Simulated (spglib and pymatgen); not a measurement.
Simulated powder pattern, Cu Kα, λ = 1.54184 Å (kinematic, ideal powder, no thermal factors, no anomalous dispersion; the 14 strongest lines at most, above 1 %, up to 2θ = 90°):

```csv
2θ (°),I/Imax (%)
18.42,11
30.30,100
35.69,19
43.38,13
47.50,3.5
53.83,37
57.38,6.1
63.02,14
66.27,3.0
71.51,16
74.58,2.2
79.60,3.1
82.57,1.9
87.48,19
```

Q: Pick the candidate that matches the pattern.
(A) VZn2N3, Cmc2₁ (No. 36), a = 9.4977 Å, b = 5.5621 Å, c = 5.2398 Å, α = β = γ = 90.00°
(B) Mg2VN3, Cmc2₁ (No. 36), a = 9.8720 Å, b = 5.7994 Å, c = 5.0431 Å, α = β = γ = 90.00°
(C) Cs3VSe4, I-43m (No. 217), a = b = c = 8.6077 Å, α = β = γ = 90.00°
(D) CsVN2, Fd-3m, origin choice 1 (No. 227), a = b = c = 8.3439 Å, α = β = γ = 90.00°

A: D, CsVN2, Fd-3m, origin choice 1 (No. 227), a = b = c = 8.3439 Å, α = β = γ = 90.00°

Other candidates: Mg2VN3, DFT-relaxed, Materials Project mp-1029368; VZn2N3, DFT-relaxed, Materials Project mp-1029262; Cs3VSe4, DFT-relaxed, Materials Project mp-1120763.

Coordinates from mp-1029293 of the Materials Project (computed, not measured). Analysis: spglib and pymatgen, 0.01 Å.
